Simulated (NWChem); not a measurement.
```
               SMILES   formula  geometry optimised at
-  ------------------  --------  ---------------------
A   C[O][SnH]([F])[F]  CH4F2OSn          PBE0/def2-SVP
B          N[SiH](F)F   SiNH3F2          PBE0/def2-SVP
C          Cl[SiH2]NC  CH6ClNSi          PBE0/def2-SVP
D  [O+]#[C-]->[Au][I]     CAuIO          PBE0/def2-SVP
```

Rank by dipole moment, lowest first, as NWChem gives it at PW91/def2-SVP; def2 core potentials past Kr. Flexible species stand in one conformer each, which need not be the lowest.

A (1.85 D), C (2.24 D), B (2.72 D), D (3.10 D)
